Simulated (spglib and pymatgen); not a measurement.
A powder of Cs₂PdI₆ is tetragonal.

Simulated powder pattern, Cu Kα, λ = 1.54184 Å (kinematic, ideal powder, no thermal factors, no anomalous dispersion; the 18 strongest lines at most, above 1 %, up to 2θ = 90°):

```csv
2θ (°),I/Imax (%)
13.66,13
23.72,30
23.87,13
27.51,94
27.69,100
30.67,39
31.00,25
36.88,16
39.57,28
46.51,44
46.65,15
48.53,13
48.87,16
50.69,14
50.88,13
55.19,12
58.91,19
73.15,13
```

Task: Index the lines and give the lattice centring and cell parameters.

Result: Centring I, a = b = 9.1111 Å, c = 9.2292 Å, α = β = γ = 90.00°. Lines: 13.66° (101), 23.72° (112), 23.87° (211), 27.51° (202), 27.69° (220), 30.67° (103), 31.00° (301), 36.88° (321), 39.57° (400), 46.51° (323), 46.65° (332), 48.53° (224), 48.87° (422), 50.69° (314), 50.88° (413), 55.19° (521), 58.91° (503)+(433), 73.15° (534). The structure behind the pattern has space group I4/mmm (No. 139); the lines alone need not fix it.

The structure is the DFT-relaxed one (GGA, GGA+U or r2SCAN) of Materials Project entry mp-29806. By spglib and pymatgen, symprec 0.01 Å.
